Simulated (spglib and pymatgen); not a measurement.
This cell was written in a non-standard basis with a shifted origin.

```yaml
crystal:
  lattice:
    - [-7.39116, -7.19535, 13.12554]
    - [-14.85346, 0.00000, 13.12554]
    - [0.00000, -7.19535, 0.00000]
  atoms:
    - { symbol: Al, position: [0.76054, 0.52783, 0.80574] }
    - { symbol: Al, position: [0.27538, 0.85235, 0.00868] }
    - { symbol: Al, position: [0.77538, 0.85235, 0.29090] }
    - { symbol: Al, position: [0.26054, 0.52783, 0.52352] }
    - { symbol: Na, position: [0.39937, 0.91892, 0.02223] }
    - { symbol: Na, position: [0.63655, 0.46126, 0.79219] }
    - { symbol: Na, position: [0.36390, 0.12975, 0.08855] }
    - { symbol: Na, position: [0.67202, 0.25043, 0.72587] }
    - { symbol: Na, position: [0.89937, 0.91892, 0.02937] }
    - { symbol: Na, position: [0.42781, 0.88189, 0.49329] }
    - { symbol: Na, position: [0.92781, 0.88189, 0.50143] }
    - { symbol: Na, position: [0.60811, 0.49829, 0.32113] }
    - { symbol: Na, position: [0.17202, 0.25043, 0.78043] }
    - { symbol: Na, position: [0.86390, 0.12975, 0.03399] }
    - { symbol: Na, position: [0.10811, 0.49829, 0.31299] }
    - { symbol: Na, position: [0.13655, 0.46126, 0.78505] }
    - { symbol: Se, position: [0.99576, 0.13937, 0.17364] }
    - { symbol: Se, position: [0.89942, 0.53550, 0.76700] }
    - { symbol: Se, position: [0.24584, 0.53549, 0.87730] }
    - { symbol: Se, position: [0.49576, 0.13937, 0.68518] }
    - { symbol: Se, position: [0.63650, 0.84468, 0.52992] }
    - { symbol: Se, position: [0.29008, 0.84469, 0.33306] }
    - { symbol: Se, position: [0.39942, 0.53550, 0.28450] }
    - { symbol: Se, position: [0.79008, 0.84469, 0.93712] }
    - { symbol: Se, position: [0.13650, 0.84468, 0.04742] }
    - { symbol: Se, position: [0.04016, 0.24081, 0.64078] }
    - { symbol: Se, position: [0.74584, 0.53549, 0.48136] }
    - { symbol: Se, position: [0.54016, 0.24081, 0.12924] }
```

**Question.** Determine the space group and list the independent atoms.

**Answer.** Monoclinic, point group 2/m, Pearson symbol mP28; the primitive cell holds 28 atoms. Sites, in one of the equivalent choices of origin:

Space group P2₁/c (No. 14); a = 7.462 Å, b = 7.195 Å, c = 15.063 Å, α = γ = 90.00°, β = 119.38°

```csv
atom,site,symmetry,x,y,z
Na,4e,1,0.0603,0.0273,0.2856
Na,4e,1,0.2712,0.9964,0.1102
Na,4e,1,0.3082,0.4959,0.1017
Al,4e,1,0.6623,0.1411,0.0803
Se,4e,1,0.3454,0.3020,0.4267
Se,4e,1,0.6546,0.2412,0.2269
Se,4e,1,0.0507,0.7558,0.4271
```

Coordinates from mp-9682 of the Materials Project (computed, not measured). By spglib and pymatgen, symprec 0.01 Å.
